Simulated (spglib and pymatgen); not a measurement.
```yaml
crystal:
  lattice:
    - [2.56967, 1.48360, 4.65800]
    - [-2.56967, 1.48360, 4.65800]
    - [0.00000, -2.96720, 4.65800]
  atoms:
    - { symbol: Mg, position: [0.50000, 0.50000, 0.50000] }
    - { symbol: W, position: [0.00000, 0.00000, 0.00000] }
    - { symbol: F, position: [0.36509, 0.75461, 0.13462] }
    - { symbol: F, position: [0.63491, 0.24539, 0.86538] }
    - { symbol: F, position: [0.75461, 0.13462, 0.36509] }
    - { symbol: F, position: [0.24539, 0.86538, 0.63491] }
    - { symbol: F, position: [0.13462, 0.36509, 0.75461] }
    - { symbol: F, position: [0.86538, 0.63491, 0.24539] }
```

Question: Compute the reciprocal basis b1, b2, b3 (a_i·b_j = 2π δ_ij).

Answer: rows in 1/Å:
```
 1.2226   0.7058   0.4496
-1.2226   0.7058   0.4496
 0.0000  -1.4117   0.4496
```

Zone volume 2.328 Å⁻³.

Question: Reduce the Γ-centred 5×5×5 Monkhorst–Pack mesh by symmetry and time reversal: how many points are left?

Answer: 23 of 125.

Question: Which high-symmetry points and path would a band plot use?

Answer: This is not unique; one that fits is the path of Hinuma et al. (seekpath, lattice type hR1): Γ–T, T–H_2, H_0–L, L–Γ, Γ–S_0, S_2–F, F–Γ.

| point | k1 | k2 | k3 |
|---|---|---|---|
| Γ | 0.0000 | 0.0000 | 0.0000 |
| T | 0.5000 | 0.5000 | 0.5000 |
| H_2 | 0.7657 | 0.2343 | 0.5000 |
| H_0 | 0.5000 | -0.2343 | 0.2343 |
| L | 0.5000 | 0.0000 | 0.0000 |
| S_0 | 0.3671 | -0.3671 | 0.0000 |
| S_2 | 0.6329 | 0.0000 | 0.3671 |
| F | 0.5000 | 0.0000 | 0.5000 |

Coordinates from mp-1407403 of the Materials Project (computed, not measured). (spglib and pymatgen; tolerance 0.01 Å.)
